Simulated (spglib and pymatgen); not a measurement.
The cell below is in an arbitrary setting: basis, origin, orientation and order of atoms are not standard.

```cif
data_I12Ru2Te14
_chemical_formula_sum 'I12 Ru2 Te14'
_space_group_name_H-M_alt 'P 1'
_space_group_IT_number 1
_cell_length_a 10.46551
_cell_length_b 13.65133
_cell_length_c 17.30164
_cell_angle_alpha 137.330
_cell_angle_beta 41.473
_cell_angle_gamma 116.802
loop_
_space_group_symop_operation_xyz
  'x, y, z'
loop_
_atom_site_label
_atom_site_type_symbol
_atom_site_fract_x
_atom_site_fract_y
_atom_site_fract_z
_atom_site_occupancy
I1 I 0.87104 0.59094 0.20683 1
I2 I 0.15144 0.40324 0.71853 1
I3 I 0.08604 0.99494 0.59313 1
I4 I 0.55164 0.29444 0.07193 1
I5 I 0.98224 0.05864 0.44553 1
I6 I 0.61084 0.21044 0.23283 1
I7 I 0.42644 0.35604 0.90173 1
I8 I 0.49184 0.76434 0.02713 1
I9 I 0.70684 0.16834 0.41343 1
I10 I 0.59564 0.70064 0.17473 1
I11 I 0.02624 0.46484 0.54833 1
I12 I 0.96704 0.54884 0.38743 1
Ru1 Ru 0.01394 0.83294 0.92413 1
Ru2 Ru 0.56394 0.92634 0.69613 1
Te1 Te 0.95544 0.85984 0.81483 1
Te2 Te 0.39824 0.68184 0.63263 1
Te3 Te 0.08644 0.80504 0.02743 1
Te4 Te 0.32904 0.69734 0.49733 1
Te5 Te 0.65244 0.97824 0.19753 1
Te6 Te 0.62244 0.89944 0.80543 1
Te7 Te 0.49144 0.95424 0.59283 1
Te8 Te 0.24884 0.06194 0.12293 1
Te9 Te 0.17964 0.07744 0.98763 1
Te10 Te 0.71154 0.16334 0.76613 1
Te11 Te 0.86634 0.59594 0.85413 1
Te12 Te 0.48164 0.63304 0.73673 1
Te13 Te 0.92544 0.78104 0.42273 1
Te14 Te 0.09624 0.12624 0.88353 1
```

**Question.** Determine the space group and list the independent atoms.

**Answer.** Triclinic, point group -1, Pearson symbol aP28; the primitive cell holds 28 atoms. Sites, in one of the equivalent choices of origin:

Space group P-1 (No. 2); a = 10.2667 Å, b = 10.4655 Å, c = 11.7275 Å, α = 102.30°, β = 103.59°, γ = 110.87°

```
atom  site  symmetry       x       y       z
----  ----  --------  ------  ------  ------
Te      2i         1  0.0746  0.9852  0.2919
Te      2i         1  0.1823  0.2727  0.8695
Te      2i         1  0.2466  0.8807  0.1732
Te      2i         1  0.0198  0.3288  0.0245
Te      2i         1  0.1978  0.0682  0.0203
Te      2i         1  0.2837  0.3786  0.3277
Te      2i         1  0.9014  0.2491  0.2888
Ru      2i         1  0.0467  0.1610  0.1607
I       2i         1  0.4764  0.2291  0.3848
I       2i         1  0.1790  0.3287  0.5436
I       2i         1  0.1153  0.5801  0.3323
I       2i         1  0.4148  0.5245  0.1530
I       2i         1  0.2887  0.0212  0.6854
I       2i         1  0.6692  0.2554  0.0919
```

Structure: Materials Project mp-1192722, relaxed with DFT. (spglib and pymatgen; tolerance 0.01 Å.)
